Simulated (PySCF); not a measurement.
Gas-phase reaction: B + NH + 3 H = H2BNH2

Computed with PySCF (xtb for GFN2) and rigid-rotor harmonic-oscillator thermochemistry at 1 bar. † marks an energy on the PBE0/def2-TZVP geometry and frequencies; other levels use their own. MP2 freezes the core. 6-31G* has spherical d functions here. Open shells (unrestricted): B (multiplicity 2, electronic degeneracy 6), NH (multiplicity 3), H (multiplicity 2); the rest are closed-shell singlets. GFN2 has no spin-polarisation term. Spin-orbit splitting is ignored; it lowers the true energy and changes the entropy of B. B3LYP is the form with VWN-RPA correlation. H2BNH2: computed as isolated molecules; such fragments, hydroxides, amides, oligomers or adducts are transient or little studied in the gas. MP2 isn't extrapolated to the basis-set limit; its ΔH°(298 K) is -1615.7 kJ in def2-SVP and -1653.0 kJ in def2-TZVPP. The harmonic model lacks anharmonicity and excited electronic states, which grow with temperature; levels with a mode under 35 cm⁻¹ are left out.

```
level               ΔE electronic, kJ  ΔH°(298 K), kJ  ΔS°(298 K), J/K  ΔG°(1600 K), kJ
------------------  -----------------  --------------  ---------------  ---------------
B3LYP/def2-TZVP†                -1749           -1665             -451             -888
GFN2-xTB                        -2309           -2229             -450            -1455
HF/6-31G*                       -1346           -1256             -451             -475
M06-2X/def2-TZVP†               -1757           -1673             -451             -895
MP2/def2-TZVPP†                 -1737           -1653             -451             -875
LDA/def2-TZVP†                  -1965           -1881             -451            -1103
ωB97M-V/def2-TZVP†              -1759           -1675             -451             -897
```
ΔH° is lowest at GFN2-xTB and highest at HF/6-31G*. No reference value is set beside these.
